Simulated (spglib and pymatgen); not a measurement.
# CaSnO3 structure problem

An unreduced description of a crystal follows.

```
CELL_PARAMETERS angstrom
      5.51729     3.18541    -5.10329
      2.75864    -1.59270    10.20657
      2.75864     1.59270   -10.20657
ATOMIC_POSITIONS crystal
  Ca 0.42361 0.01436 0.30605
  Ca 0.69905 0.01436 0.75517
  O  0.67670 0.60595 0.45050
  O  0.85988 0.77214 0.02510
  O  0.37544 0.66499 0.16017
  O  0.74722 0.36373 0.90105
  O  0.44596 0.42277 0.61072
  O  0.26278 0.25658 0.03612
  Sn 0.90709 0.01436 0.33908
  Sn 0.21557 0.01436 0.72213
```

**Question.** What is the symmetry of this crystal? Give space group, standard cell and sites.

**Answer.** Trigonal, point group -3, Pearson symbol hR10; the primitive cell holds 10 atoms. Sites, in one of the equivalent choices of origin:

Space group R-3, hexagonal axes (No. 148); a = 5.517 Å, b = 5.517 Å, c = 15.310 Å, α = 90.00°, β = 90.00°, γ = 120.00°

```json
[
 {"atom": "Ca", "site": "6c", "symmetry": "3.", "x": "0.0000", "y": "0.0000", "z": "0.3623"},
 {"atom": "Sn", "site": "6c", "symmetry": "3.", "x": "0.0000", "y": "0.0000", "z": "0.1542"},
 {"atom": "O", "site": "18f", "symmetry": "1", "x": "0.3137", "y": "0.0357", "z": "0.2427"}
]
```

Structure: Materials Project mp-4190, relaxed with DFT. Analysis: spglib and pymatgen, 0.01 Å.
